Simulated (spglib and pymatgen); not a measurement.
**K$_{3}$Na(FeO$_{4}$)$_{2}$: one structure**

A powder of K3Na(FeO4)2 is trigonal.

Simulated powder pattern, Cu Kα, λ = 1.54184 Å (kinematic, ideal powder, no thermal factors, no anomalous dispersion; the 18 strongest lines at most, above 1 %, up to 2θ = 90°):

| 2θ (°) | I/Imax (%) |
|---|---|
| 17.34 | 12 |
| 20.88 | 44 |
| 23.23 | 17 |
| 29.13 | 61 |
| 30.27 | 100 |
| 35.09 | 9.2 |
| 35.15 | 8.1 |
| 39.45 | 15 |
| 42.51 | 49 |
| 53.07 | 18 |
| 53.76 | 16 |
| 57.35 | 8.0 |
| 60.03 | 6.4 |
| 60.40 | 11 |
| 62.95 | 19 |
| 70.83 | 8.5 |
| 79.90 | 6.0 |
| 87.37 | 7.6 |

Q: Assign Miller indices and find the cell.

A: Centring P, a = b = 5.906 Å, c = 7.658 Å, α = β = 90.00°, γ = 120.00°. Lines: 17.34° (1 0 -1 0), 20.88° (1 0 -1 1)+(0 1 -1 1), 23.23° (0002), 29.13° (1 0 -1 2)+(0 1 -1 2), 30.27° (1 1 -2 0), 35.09° (2 0 -2 0), 35.15° (0003), 39.45° (1 0 -1 3)+(0 1 -1 3), 42.51° (0 2 -2 2)+(2 0 -2 2), 53.07° (2 1 -3 2)+(1 2 -3 2), 53.76° (3 0 -3 0), 57.35° (1 1 -2 4), 60.03° (1 2 -3 3)+(2 1 -3 3), 60.40° (2 0 -2 4)+(0 2 -2 4), 62.95° (2 2 -4 0), 70.83° (1 3 -4 2)+(3 1 -4 2), 79.90° (1 2 -3 5)+(2 1 -3 5), 87.37° (4 1 -5 0). The structure behind the pattern has space group P-3m1 (No. 164); the lines alone need not fix it.

Coordinates from mp-18730 of the Materials Project (computed, not measured). (spglib and pymatgen; tolerance 0.01 Å.)
